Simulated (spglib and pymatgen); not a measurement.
```cif
data_Ag8Nb8O24
_chemical_formula_sum 'Nb8 Ag8 O24'
_space_group_name_H-M_alt 'Pbcm'
_space_group_IT_number 57
_space_group_name_Hall '-P 2c 2b'
_cell_length_a 5.67056
_cell_length_b 5.74775
_cell_length_c 15.76260
_cell_angle_alpha 90.000
_cell_angle_beta 90.000
_cell_angle_gamma 90.000
loop_
_atom_site_label
_atom_site_type_symbol
_atom_site_symmetry_multiplicity
_atom_site_Wyckoff_symbol
_atom_site_fract_x
_atom_site_fract_y
_atom_site_fract_z
_atom_site_occupancy
Nb1 Nb 8 e 0.24241 0.21453 0.12499 1
Ag1 Ag 4 c 0.74029 0.25000 0.00000 1
Ag2 Ag 4 d 0.73518 0.21578 0.25000 1
O1 O 4 d 0.19494 0.27427 0.25000 1
O2 O 8 e 0.54642 0.46249 0.14030 1
O3 O 8 e 0.04104 0.54348 0.10967 1
O4 O 4 c 0.31123 0.25000 0.00000 1
```

Q: With the formal charges Nb +5, Ag +1, O -2, give the electrostatic site potentials and the Ewald energy per formula unit.

A: Ewald energy -207.85 eV per NbAgO3 (-20055 kJ/mol). Potentials: Nb (8e) -50.88 V, Ag (4c) -12.92 V, Ag (4d) -13.04 V, O (4d) 25.07 V, O (8e at 0.546, 0.462, 0.140) 24.36 V, O (8e at 0.041, 0.543, 0.110) 24.79 V, O (4c) 24.96 V (zero of potential: the cell average). This is the point-charge term alone, without repulsion, polarisation or covalency.

Structure: Materials Project mp-5537, relaxed with DFT. (spglib and pymatgen; tolerance 0.01 Å.)
